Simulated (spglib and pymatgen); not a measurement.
This cell was written in a non-standard basis with a shifted origin.

```xyz
22
Lattice="5.1544 5.1544 10.3088 10.3088 10.3088 10.3088 -5.1544 0.0000 -5.1544" Properties=species:S:1:pos:R:3 pbc="T T T"
Cd     5.0897     5.9141     9.8346
Cd    -0.0647     3.3369     2.1030
Cd     2.5125     3.3369     4.6802
Cd     7.6669    11.0685    12.4118
O      6.3783     9.7799     6.5630
O     11.5328    11.7630    13.7004
O      8.9555    12.3572    11.1232
O      9.5497     9.7799    13.7004
O      3.8011     5.2197     5.9688
O      8.3613     9.7799     8.5460
O      6.3783     7.7969     8.5460
O      6.9725     7.2027    11.1232
O      1.2239     4.6255     3.3916
O      6.3783     9.7799    10.5290
O      5.7841     7.2027     5.9688
O      8.9555     9.1857    11.1232
O      3.8011     7.2027     3.9858
O      3.8011     7.2027     7.9518
Os     5.0897     8.4913     7.2574
Os     7.6669     8.4913     9.8346
Os     2.5125     5.9141     7.2574
Os    10.2442    11.0685    14.9891
```

Question: Reduce this cell to its standard setting and name the space group.

Answer: Cubic, point group m-3m, Pearson symbol cF88; the primitive cell holds 22 atoms. Sites, in one of the equivalent choices of origin:

Space group Fd-3m, origin choice 1 (No. 227); a = b = c = 10.309 Å, α = β = γ = 90.00°

```
atom  site  symmetry       x       y       z
----  ----  --------  ------  ------  ------
Cd     16d      .-3m  0.6250  0.6250  0.6250
Os     16c      .-3m  0.1250  0.1250  0.1250
O       8b      -43m  0.5000  0.5000  0.5000
O      48f      2.mm  0.0000  0.0000  0.1924
```

Coordinates from mp-5950 of the Materials Project (computed, not measured). By spglib and pymatgen, symprec 0.01 Å.
